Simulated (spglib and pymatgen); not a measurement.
Simulated powder pattern, Cu Kα1, λ = 1.54056 Å (kinematic, ideal powder, no thermal factors, no anomalous dispersion; the 14 strongest lines at most, above 1 %, up to 2θ = 90°):

```json
[
 {"2θ (°)": "11.94", "I/Imax (%)": "27"},
 {"2θ (°)": "12.95", "I/Imax (%)": "11"},
 {"2θ (°)": "20.13", "I/Imax (%)": "8.3"},
 {"2θ (°)": "28.76", "I/Imax (%)": "22"},
 {"2θ (°)": "31.11", "I/Imax (%)": "9.1"},
 {"2θ (°)": "33.15", "I/Imax (%)": "100"},
 {"2θ (°)": "34.71", "I/Imax (%)": "7.3"},
 {"2θ (°)": "47.20", "I/Imax (%)": "32"},
 {"2θ (°)": "47.98", "I/Imax (%)": "31"},
 {"2θ (°)": "56.56", "I/Imax (%)": "8.6"},
 {"2θ (°)": "59.56", "I/Imax (%)": "14"},
 {"2θ (°)": "69.58", "I/Imax (%)": "9.7"},
 {"2θ (°)": "78.70", "I/Imax (%)": "11"},
 {"2θ (°)": "79.86", "I/Imax (%)": "10.0"}
]
```

Task: Which structure gives this pattern?
A) ZrO2, Pbca (No. 61), a = 5.0981 Å, b = 10.0931 Å, c = 5.2714 Å, α = β = γ = 90.00°
B) Zr3N4, Pnma (No. 62), a = 9.8018 Å, b = 3.2836 Å, c = 10.8241 Å, α = β = γ = 90.00°
C) Zr5Sn4, P6₃/mcm (No. 193), a = b = 8.8277 Å, c = 5.9551 Å, α = β = 90.00°, γ = 120.00°
D) ZrBr2, R-3, hexagonal axes (No. 148), a = b = 13.6628 Å, c = 9.4990 Å, α = β = 90.00°, γ = 120.00°

Result: D, ZrBr2, R-3, hexagonal axes (No. 148), a = b = 13.6628 Å, c = 9.4990 Å, α = β = 90.00°, γ = 120.00°

Other candidates: Zr5Sn4, DFT-relaxed, Materials Project mp-543001; Zr3N4, DFT-relaxed, Materials Project mp-277; ZrO2, DFT-relaxed, Materials Project mp-1190186.

Structure: Materials Project mp-28495, relaxed with DFT. Worked out with spglib and pymatgen to 0.01 Å.
